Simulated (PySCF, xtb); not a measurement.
C3H4O2, SMILES O/C=C\C=O.

GFN2-xTB run with xtb at its own geometry gives an orbital gap of 3.06 eV and a dipole moment of 2.53 D.

Coordinates come from a ωB97X-D3(BJ)/def2-SVP optimisation. One conformer was computed; it need not be the lowest.

**Question.** What does PBE0/def2-TZVP (PySCF) give? (An estimate is asked for; the answer gives what the named calculation found.)

**Answer.** gap 5.68 eV (levels -7.44 and -1.76 eV), dipole 2.60 D.
